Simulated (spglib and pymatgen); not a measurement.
# BaCaI$_{4}$: one structure

Space group P2/c (No. 13); a = 7.962 Å, b = 8.346 Å, c = 8.315 Å, α = γ = 90.00°, β = 101.30°

| atom | site | symmetry | x | y | z |
|---|---|---|---|---|---|
| Ba | 2f | 2 | 0.5000 | 0.2709 | 0.2500 |
| Ca | 2e | 2 | 0.0000 | 0.1613 | 0.7500 |
| I | 4g | 1 | 0.2469 | 0.5707 | 0.4001 |
| I | 4g | 1 | 0.2479 | 0.0676 | 0.5082 |

### Question
List the spots of the zero-order Laue zone for the beam along [1 -1 0].

### Answer
one of each Friedel pair, out to 0.50 1/Å (kinematic intensities, thin crystal, no double diffraction; above 0.5 % of the strongest):

```json
[
 {"hkl": "110", "g (1/Å)": "0.175", "d (Å)": "5.702", "I (%)": "3.7"},
 {"hkl": "1 1 -1", "g (1/Å)": "0.199", "d (Å)": "5.022", "I (%)": "34"},
 {"hkl": "111", "g (1/Å)": "0.228", "d (Å)": "4.387", "I (%)": "38"},
 {"hkl": "002", "g (1/Å)": "0.245", "d (Å)": "4.077", "I (%)": "6.2"},
 {"hkl": "1 1 -2", "g (1/Å)": "0.280", "d (Å)": "3.566", "I (%)": "18"},
 {"hkl": "112", "g (1/Å)": "0.321", "d (Å)": "3.112", "I (%)": "41"},
 {"hkl": "220", "g (1/Å)": "0.351", "d (Å)": "2.851", "I (%)": "100"},
 {"hkl": "2 2 -1", "g (1/Å)": "0.355", "d (Å)": "2.820", "I (%)": "15"},
 {"hkl": "1 1 -3", "g (1/Å)": "0.384", "d (Å)": "2.602", "I (%)": "39"},
 {"hkl": "221", "g (1/Å)": "0.388", "d (Å)": "2.579", "I (%)": "16"},
 {"hkl": "2 2 -2", "g (1/Å)": "0.398", "d (Å)": "2.511", "I (%)": "1.3"},
 {"hkl": "113", "g (1/Å)": "0.430", "d (Å)": "2.327", "I (%)": "0.8"},
 {"hkl": "222", "g (1/Å)": "0.456", "d (Å)": "2.194", "I (%)": "0.7"},
 {"hkl": "2 2 -3", "g (1/Å)": "0.471", "d (Å)": "2.125", "I (%)": "1.0"},
 {"hkl": "004", "g (1/Å)": "0.491", "d (Å)": "2.038", "I (%)": "14"},
 {"hkl": "1 1 -4", "g (1/Å)": "0.497", "d (Å)": "2.013", "I (%)": "14"}
]
```

The structure is the DFT-relaxed one (GGA, GGA+U or r2SCAN) of Materials Project entry mp-753809. Analysis: spglib and pymatgen, 0.01 Å.
